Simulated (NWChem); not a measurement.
Species: C₃H₄BrF; SMILES F/C=C(\C)Br

Results from NWChem. Pople sets run with spherical d functions. Structure relaxed at the PBE-D3(BJ)/def2-SVP level. Level MN15/6-31G*: energy and gradient on several grids; changes count from the extra-fine grid, which is no exact limit either.

```tsv
grid	size of the energy change (μHa)	largest change of a gradient component (μHa/bohr)
xcoarse	50000	3000
coarse	90	300
medium	30	40
fine	< 10	< 30
xfine	< 10	< 30
```
